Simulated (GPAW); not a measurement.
# Near-edge structure at the N K edge of rock-salt (TiN)₁₋ₓ(TaN)ₓ at x = 0.125, part 3 of 3

Aim: the N K edge in rock-salt (TiN)₁₋ₓ(TaN)ₓ at x = 0.125, one member of a composition series.

GPAW 26.7.0; X-ray absorption from dipole matrix elements to empty bands, plane-wave PAW PBE.

So far. Step 5 (Spectrum with XCH, N atom 2): Main maxima below 24 eV (height): 1.7 eV (2.34), 4.3 eV (1.22), 7.1 eV (1.05), 11.9 eV (1.54) and 17.4 eV (0.61). A K edge sees empty p states; the first features are N p mixed into the empty d states of the Ta and Ti neighbours, and the broad ones above probably into the cations' higher empty bands. Step 5 (Spectrum with XCH, N atom 2): The total-energy difference is 405.66 eV.

## 7. Spectrum with XCH, Ti atom 1

The holes are 6.0 Å apart. The excited electron is kept in the cell, where it fills the lowest empty states and screens the hole. After the field has converged, empty bands are computed with the density fixed and the dipole matrix elements are summed.

The absorber has 6 N at 2.12 Å (octahedral).

Contents of xas.py:

```python
import numpy as np
from ase import Atoms
from ase.parallel import parprint, paropen
from gpaw import GPAW, PW, FermiDirac, Mixer, MixerDif, setup_paths
from gpaw.test import gen
setup_paths.insert(0, '.')
gen('Ti', name='fch1s', xcname='PBE', corehole=(1, 0, 1), write_xml=True)
from gpaw.mpi import world
world.barrier()

atoms = Atoms('TiNTiNTiNTiNTiNTaNTiNTiN',
    cell=[[0, 4.2525, 4.2525],
     [4.2525, 0, 4.2525],
     [4.2525, 4.2525, 0]],
    scaled_positions=[[0.9990845, 0.0002498, 0.9998932],
     [0.7517673, 0.2522238, 0.2480124],
     [0.9999511, 0.0000278, 0.5001232],
     [0.7496531, 0.2502629, 0.750004],
     [0.9998629, 0.5000123, 0.0001851],
     [0.751759, 0.7480725, 0.2481824],
     [0.0001524, 0.5002857, 0.5006664],
     [0.7520755, 0.7481731, 0.7524172],
     [0.4994757, 0.0001347, 0.9999777],
     [0.2477441, 0.2525237, 0.2481902],
     [0.4998554, 0.0002495, 0.5004663],
     [0.2475453, 0.2521814, 0.7524774],
     [0.4999403, 0.5004932, 0.9999482],
     [0.249721, 0.7503296, 0.2500038],
     [0.4999982, 0.5003157, 0.5003657],
     [0.247505, 0.7480711, 0.7522609]],
    pbc=True)
atoms.calc = calc = GPAW(legacy_gpaw=True, mode=PW(500, force_complex_dtype=True), xc='PBE', setups={0: 'fch1s'},
    kpts={'size': (5, 5, 5), 'gamma': True}, occupations=FermiDirac(0.1),
    charge=-1, mixer=Mixer(0.1, 5, 50), maxiter=150,
    convergence={'density': 0.0001, 'eigenstates': 1e-6}, txt='scf.txt')
energy = atoms.get_potential_energy() + calc.get_reference_energy()
ef = calc.get_fermi_level()
out = dict(energy=energy, fermi=ef, forces=atoms.get_forces().tolist())
parprint(f'all-electron energy {energy:.4f} eV, Fermi level {ef:.4f} eV')
ev = np.array([[calc.get_eigenvalues(k, s) for k in range(len(calc.get_ibz_k_points()))] for s in range(calc.get_number_of_spins())])
out['homo'], out['lumo'], out['counts'] = ev[ev < ef].max(), ev[ev > ef].min(), sorted(set((ev < ef).sum((0, 2)).tolist()))
out['filled'] = (ev[:, 0] < ef).sum(1).tolist()

from ase.units import Ha
from gpaw.xas import dipole_matrix_elements
nb = int(calc.get_number_of_electrons() / 2) + 121
top, nb = nb, nb + 8 + nb // 12
nscf = calc.fixed_density(kpts={'size': (6, 6, 6), 'gamma': True}, nbands=nb,
    convergence={'bands': top, 'eigenstates': 5e-3}, maxiter=60, txt='nscf.txt')
cell = atoms.cell.array
ops = [cell.T @ U.T @ np.linalg.inv(cell.T) for U in nscf.wfs.kd.symmetry.op_scc]
E = np.arange(-6, 30, 0.1)
fwhm = np.interp(E, [4, 25], [0.94, 3.5])
Y, X, zero, highest = 0, 0, 1e9, 1e9
for spin in range(nscf.get_number_of_spins()):
    wfs = nscf.wfs
    mine = wfs.bd.get_slice()  # this rank's bands
    A = dipole_matrix_elements(wfs.setups[0])
    eps = np.zeros((wfs.kd.nibzkpts, nb))
    d = np.zeros((3, A.shape[1], wfs.kd.nibzkpts, nb), complex)
    for kpt in wfs.kpt_u:
        if kpt.s == spin and 0 in kpt.P_ani:
            eps[kpt.k, mine] = kpt.eps_n * Ha
            d[:, :, kpt.k, mine] = (kpt.weight * wfs.nspins / 2) ** 0.5 * np.inner(A, kpt.P_ani[0])
    world.sum(eps)
    world.sum(d)
    T = np.einsum('amkn,bmkn->abkn', d, d.conj()).real
    T = sum(np.einsum('ai,ijkn,bj->abkn', R, T, R) for R in ops) / len(ops)
    empty = eps > ef
    zero, highest = min(zero, eps[empty].min()), min(highest, eps[:, top - 1].min())
    lines = [(eps, T, empty)] if spin == 0 else lines + [(eps, T, empty)]
for eps, T, empty in lines:
    f = np.einsum('aakn->akn', T).reshape(3, -1)
    x = eps.ravel() - zero
    w = np.interp(x, E, fwhm) / 2.35482
    g = np.exp(-0.5 * ((E[:, None] - x) / w) ** 2) / (w * (2 * np.pi) ** 0.5)
    Y = Y + (f * empty.ravel()) @ g.T
    X = X + (f * ~empty.ravel()) @ g.T
out.update(E=E.round(2).tolist(), xas=Y.tolist(), xes=X.tolist(), zero=zero, valid=highest - zero, nk=len(eps), nb=nb)
for i in range(0, len(E), 10):
    parprint(f'{E[i]:7.2f}', *(f'{v:10.3e}' for v in Y[:, i]))
import json
with paropen('out.json', 'w') as f:
    json.dump(out, f)
```

On the command line:

```
> OMP_NUM_THREADS=1 mpirun -n 4 gpaw python xas.py
```

Numbers of over 12 decimals in the logs are rounded to 6 here.

The log of the run:

```text
Input parameters:
  charge: -1
  convergence: {density: 0.0001,
                eigenstates: 1e-06}
  kpts: {gamma: True,
         size: (5, 5, 5)}
  maxiter: 150
  mixer: {backend: pulay,
          beta: 0.1,
          method: separate,
          nmaxold: 5,
          weight: 50}
  mode: {ecut: 500.0,
         force_complex_dtype: True,
         name: pw}
  occupations: {fixmagmom: False,
[...]
*d    :     0.343888
--------------------------------

Diagonalizing with gridspacing h=0.050

state   all-electron     PAW
-------------------------------
3s:      -2.998602    -2.998884
3p:      -2.109826    -2.110472
3d:      -0.656112    -0.656704
*f:                   -0.028297
-------------------------------
all-electron energy -593755.2098 eV, Fermi level 12.8237 eV
[...]
28.00  5.075e-07  5.190e-07  5.075e-07
  29.00  5.102e-07  5.363e-07  5.103e-07
[key lines of the parts left out:]
Converged after 23 iterations.
Dipole moment: (-0.071316, 0.101327, 0.024953) |e|*Ang
Free energy:   -156.634990
Fermi level: 12.82372
```

Wall time 11 min (4 MPI ranks of Arm Neoverse V2, shared host); peak memory 1.1 GiB.

The Ti K spectrum, Ti atom 1, excited-electron core hole (neutral cell) (energy from the lowest empty level; intensity scaled to a mean of 1 over the first 20 eV):

| E (eV) | isotropic | ε ∥ x | ε ∥ y |
| --- | --- | --- | --- |
| -2.0 | 0.00 | 0.00 | 0.00 |
| -1.4 | 0.00 | 0.00 | 0.00 |
| -0.8 | 0.00 | 0.00 | 0.00 |
| -0.2 | 0.01 | 0.01 | 0.01 |
| 0.4 | 0.03 | 0.03 | 0.03 |
| 1.0 | 0.06 | 0.06 | 0.06 |
| 1.6 | 0.11 | 0.10 | 0.11 |
| 2.2 | 0.14 | 0.14 | 0.15 |
| 2.8 | 0.14 | 0.14 | 0.13 |
| 3.4 | 0.29 | 0.30 | 0.27 |
| 4.0 | 0.45 | 0.45 | 0.45 |
| 4.6 | 0.30 | 0.29 | 0.33 |
| 5.2 | 0.12 | 0.12 | 0.13 |
| 5.8 | 0.16 | 0.17 | 0.14 |
| 6.4 | 0.33 | 0.33 | 0.32 |
| 7.0 | 0.53 | 0.52 | 0.56 |
| 7.6 | 0.73 | 0.72 | 0.74 |
| 8.2 | 0.81 | 0.82 | 0.79 |
| 8.8 | 0.80 | 0.81 | 0.78 |
| 9.4 | 0.77 | 0.78 | 0.75 |
| 10.0 | 0.74 | 0.75 | 0.73 |
| 10.6 | 0.77 | 0.77 | 0.77 |
| 11.2 | 0.91 | 0.89 | 0.94 |
| 11.8 | 1.18 | 1.14 | 1.24 |
| 12.4 | 1.46 | 1.45 | 1.48 |
| 13.0 | 1.66 | 1.69 | 1.58 |
| 13.6 | 1.73 | 1.79 | 1.62 |
| 14.2 | 1.74 | 1.77 | 1.67 |
| 14.8 | 1.79 | 1.79 | 1.78 |
| 15.4 | 1.97 | 1.97 | 1.97 |
| 16.0 | 2.24 | 2.25 | 2.22 |
| 16.6 | 2.42 | 2.44 | 2.39 |
| 17.2 | 2.38 | 2.41 | 2.33 |
| 17.8 | 2.10 | 2.14 | 2.02 |
| 18.4 | 1.71 | 1.76 | 1.62 |
| 19.0 | 1.37 | 1.41 | 1.31 |
| 19.6 | 1.16 | 1.17 | 1.13 |
| 20.2 | 1.04 | 1.03 | 1.05 |
| 20.8 | 0.97 | 0.95 | 1.00 |
| 21.4 | 0.91 | 0.89 | 0.96 |
| 22.0 | 0.86 | 0.83 | 0.92 |
| 22.6 | 0.81 | 0.78 | 0.87 |
| 23.2 | 0.77 | 0.74 | 0.82 |
| 23.8 | 0.75 | 0.73 | 0.78 |
| 24.4 | 0.75 | 0.74 | 0.77 |
| 25.0 | 0.79 | 0.78 | 0.80 |
| 25.6 | 0.86 | 0.86 | 0.86 |
| 26.2 | 0.94 | 0.94 | 0.94 |
| 26.8 | 1.03 | 1.03 | 1.03 |
| 27.4 | 1.09 | 1.08 | 1.10 |
| 28.0 | 1.12 | 1.11 | 1.14 |
| 28.6 | 1.14 | 1.12 | 1.17 |
| 29.2 | 1.14 | 1.12 | 1.18 |
| 29.8 | 1.15 | 1.12 | 1.21 |

Main maxima below 29 eV (height): 4.0 eV (0.45), 8.4 eV (0.81) and 16.8 eV (2.44). A K edge sees empty p states. The first eV above the zero hold little dipole weight, as the lowest empty bands are of d character; the main edge, of 4p character, rises through 0.6 near 7 eV above the zero.

The total-energy difference is 4984.03 eV. One term is added: -22.82 eV, since the hole is spin-paired here and a spin-polarised one costs that much less in the free atom (computed apart). The photon energy is then 4961.21 eV. The tabulated edge of the element is 4966 eV. The functional leaves an error of a few eV in such absolute values.

## 8. What came out

```yaml
absorber_and_edge: N K, atom 2 of the ground-state input (counted from 1)
surroundings: 1 Ti at 2.11 Å, 4 Ti at 2.13 Å and 1 Ta at 2.14 Å (octahedral)
highest_intensity_below_16_ev: 1.7 eV above the zero, height 2.34
photon_energy_of_the_zero_with_the_added_terms: 397.8 eV (raw 405.7 eV; uncertain by a few eV)
```

The N K edge of atom 2, with 1 Ti at 2.11 Å, 4 Ti at 2.13 Å and 1 Ta at 2.14 Å (octahedral), has its highest intensity of the first 16 eV at 1.7 eV above the zero, near 400 eV in photon energy (uncertain by a few eV), 2.3 times the mean level of the first 20 eV (Gaussian full width 0.9 eV up to 4 eV, rising linearly to 3.5 eV at 25 eV). At the N K edge of atom 2 polarisation matters most near 6.0 eV, where the curves differ by 1.9 on this scale. The holes are only 6.0 Å apart, so the shape is probably not converged with cell size; no larger cell was run here.

[Banner, clock and machine lines of the logs are left out without a mark of their own.]

[Logs are printed without paths, hosts, clocks, repeated set-up lines and the standing remarks that a program may print on its own settings, such as how far it seeks lower states.]

[Hosts, paths, dates, database ids (printed as entryN), source tags and the programs' standing remarks are cut or masked in the printed files.]

[Lists of maxima count a maximum above −3 eV only where it reaches 4 % of the highest in the window and stands out from its surroundings by 2 % of it (1.5 % where it reaches 55 %); shoulders and weaker maxima are passed over, and of the rest the first, up to two pre-edge ones and the few strongest are named.]
